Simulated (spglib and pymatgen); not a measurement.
A powder of Ag3SI is trigonal.

Simulated powder pattern, Mo Kα, λ = 0.71073 Å (kinematic, ideal powder, no thermal factors, no anomalous dispersion; the 18 strongest lines at most, above 1 %, up to 2θ = 45°):

```tsv
2θ (°)	I/Imax (%)
8.22	18
11.65	55
14.24	63
14.27	100
16.48	98
18.43	32
18.46	45
20.23	52
20.24	18
23.38	31
24.85	22
26.21	18
27.48	17
29.98	17
31.13	18
31.14	20
34.39	23
42.91	16
```

Problem. Assign Miller indices and find the cell.

Solution. Centring R, a = b = 7.006 Å, c = 8.601 Å, α = β = 90.00°, γ = 120.00°. Lines: 8.22° (1 0 -1 1), 11.65° (1 1 -2 0), 14.24° (0003), 14.27° (0 2 -2 1), 16.48° (2 0 -2 2), 18.43° (1 1 -2 3)+(2 -1 -1 3), 18.46° (2 1 -3 1)+(3 -1 -2 1), 20.23° (3 -2 -1 2)+(1 2 -3 2), 20.24° (3 0 -3 0), 23.38° (0 2 -2 4), 24.85° (1 3 -4 1)+(4 -3 -1 1), 26.21° (3 1 -4 2)+(4 -1 -3 2), 27.48° (2 0 -2 5), 29.98° (3 2 -5 1)+(5 -2 -3 1), 31.13° (5 -3 -2 2)+(2 3 -5 2), 31.14° (1 4 -5 0)+(4 1 -5 0), 34.39° (5 -1 -4 3)+(1 4 -5 3), 42.91° (3 4 -7 2)+(5 2 -7 0). The structure behind the pattern has space group R3, hexagonal axes (No. 146); the lines alone need not fix it.

Structure: Materials Project mp-22995, relaxed with DFT. By spglib and pymatgen, symprec 0.01 Å.
